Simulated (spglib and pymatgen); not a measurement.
## CaCuF4 structure problem

```yaml
crystal:
  lattice:
    - [-2.69643, 2.69643, 5.14825]
    - [2.69643, -2.69643, 5.14825]
    - [2.69643, 2.69643, -5.14825]
  atoms:
    - { symbol: Ca, position: [0.75000, 0.75000, 0.00000] }
    - { symbol: Ca, position: [0.25000, 0.25000, 0.00000] }
    - { symbol: Cu, position: [0.00000, 0.50000, 0.50000] }
    - { symbol: Cu, position: [0.50000, 0.00000, 0.50000] }
    - { symbol: F, position: [0.94922, 0.44922, 0.14240] }
    - { symbol: F, position: [0.05078, 0.55078, 0.85760] }
    - { symbol: F, position: [0.44922, 0.30682, 0.50000] }
    - { symbol: F, position: [0.55078, 0.69318, 0.50000] }
    - { symbol: F, position: [0.30682, 0.80682, 0.85760] }
    - { symbol: F, position: [0.69318, 0.19318, 0.14240] }
    - { symbol: F, position: [0.80682, 0.94922, 0.50000] }
    - { symbol: F, position: [0.19318, 0.05078, 0.50000] }
```

### Question
Find the space group, the conventional cell and the occupied Wyckoff positions.

### Answer
Tetragonal, point group 4/mmm, Pearson symbol tI24; the primitive cell holds 12 atoms. Sites, in one of the equivalent choices of origin:

Space group I4/mcm (No. 140); a = b = 5.393 Å, c = 10.297 Å, α = β = γ = 90.00°

```tsv
atom	site	symmetry	x	y	z
Ca	4a	422	0.0000	0.0000	0.2500
Cu	4d	m.mm	0.0000	0.5000	0.0000
F	16l	..m	0.1788	0.3212	0.1280
```

Coordinates from mp-12266 of the Materials Project (computed, not measured). By spglib and pymatgen, symprec 0.01 Å.
